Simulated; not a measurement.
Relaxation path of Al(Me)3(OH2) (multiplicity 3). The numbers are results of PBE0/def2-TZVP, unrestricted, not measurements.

```xyz
16

Al     0.0934    -0.1336    -0.0734
C      1.1073     1.4271    -0.9427
H      1.8043     1.0056    -1.7261
H      1.7592     1.9632    -0.2425
H      0.5099     2.1365    -1.4438
C      1.0780    -1.1474     1.3536
H      1.4036    -0.4990     2.1471
H      1.9762    -1.5933     0.9420
H      0.4833    -1.8917     1.7909
C     -1.3459    -1.0478    -1.1236
H     -1.9656    -0.3970    -1.7569
H     -1.9935    -1.6519    -0.4890
H     -0.9084    -1.7676    -1.8830
O     -1.1069     0.9050     1.0242
H     -2.0645     0.9906     0.8758
H     -0.8304     1.7014     1.5476
```
Charge 0, spin multiplicity 3.

Energy above the end point at the optimiser's evaluations (trial steps that it rejected included):

| evaluation | kcal/mol |
|---|---|
| 1 | 52.09 |
| 6 | 21.14 |
| 10 | 19.71 |
| 15 | 17.92 |
| 19 | 8.25 |
| 24 | 3.89 |
| 28 | 2.91 |
| 33 | 0.82 |
| 37 | 0.36 |
| 42 | 0.30 |
| 46 | 0.29 |
| 51 | 0.27 |
| 55 | 0.27 |
| 60 | 0.26 |
| 64 | 0.26 |
| 69 | 0.25 |
| 73 | 0.25 |
| 78 | 0.25 |
| 82 | 0.24 |
| 87 | 0.23 |
| 91 | 0.22 |
| 96 | 0.20 |
| 100 | 0.19 |
| 105 | 0.15 |
| 109 | 0.12 |
| 114 | 0.06 |
| 118 | 0.04 |
| 123 | 0.01 |
| 127 | 0.00 |
| 132 | 0.00 |

Distances along the way (Å):

```json
[
 {"evaluation": "1", "C2–H16": "3.17", "Al1–C2": "2.05"},
 {"evaluation": "27", "C2–H16": "2.70", "Al1–C2": "4.05"},
 {"evaluation": "53", "C2–H16": "2.17", "Al1–C2": "4.31"},
 {"evaluation": "79", "C2–H16": "2.14", "Al1–C2": "4.35"},
 {"evaluation": "105", "C2–H16": "2.15", "Al1–C2": "4.47"},
 {"evaluation": "132", "C2–H16": "2.13", "Al1–C2": "4.40"}
]
```

Outcome: it ends as a complex of C2H8AlO + CH3 (closest contact C2···H16 2.1 Å); very flat minimum (lowest mode 18 cm⁻¹; its symmetry is not resolved) (C1). On the way the run lingered on a plateau 19.4 kcal/mol above its end. Which piece holds the spin is not read from the run. Distances between the pieces and their soft modes are only loosely converged. At this level the state lies 80.2 kcal/mol above the end found at multiplicity 1. <S²> = 2.01.
